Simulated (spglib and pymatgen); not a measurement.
```
CELL_PARAMETERS angstrom
      0.00000     5.61785    11.93677
      4.00244     0.00000    11.93677
      4.00244     5.61785     0.00000
ATOMIC_POSITIONS crystal
  Lu 0.83387 0.83387 0.66613
  Lu 0.66613 0.66613 0.83387
  Lu 0.41613 0.41613 0.58387
  Lu 0.58387 0.58387 0.41613
  Lu 0.49765 0.49765 0.00235
  Lu 0.00235 0.00235 0.49765
  Lu 0.75235 0.75235 0.24765
  Lu 0.24765 0.24765 0.75235
  Se 0.99378 0.50622 0.50622
  Se 0.50622 0.99378 0.99378
  Se 0.25622 0.74378 0.74378
  Se 0.74378 0.25622 0.25622
  Se 0.67303 0.16451 0.82167
  Se 0.16451 0.67303 0.34079
  Se 0.34079 0.82167 0.16451
  Se 0.82167 0.34079 0.67303
  Se 0.57697 0.08549 0.42833
  Se 0.08549 0.57697 0.90921
  Se 0.90921 0.42833 0.08549
  Se 0.42833 0.90921 0.57697
```

Q: Convert this structure to an XYZ file.

A: 
```xyz
20
Lattice="0.0000 5.6178 11.9368 4.0024 0.0000 11.9368 4.0024 5.6178 0.0000" Properties=species:S:1:pos:R:3 pbc="T T T"
Lu     6.0037     8.4268    19.9074
Lu     6.0037     8.4268    15.9029
Lu     4.0024     5.6178     9.9345
Lu     4.0024     5.6178    13.9390
Lu     2.0012     2.8089    11.8807
Lu     2.0012     2.8089     0.0561
Lu     4.0024     5.6178    17.9613
Lu     4.0024     5.6178     5.9123
Se     4.0522     8.4268    17.9052
Se     7.9551     8.4268    17.9052
Se     5.9539     5.6178    11.9368
Se     2.0510     5.6178    11.9368
Se     3.9471     8.3970     9.9975
Se     4.0577     2.8387     9.9975
Se     3.9471     2.8387    13.8760
Se     4.0577     8.3970    13.8760
Se     2.0565     5.6476     7.9076
Se     5.9483     5.5881     7.9076
Se     2.0565     5.5881    15.9659
Se     5.9483     5.6476    15.9659
```

The structure is the DFT-relaxed one (GGA, GGA+U or r2SCAN) of Materials Project entry mp-1189125. By spglib and pymatgen, symprec 0.01 Å.
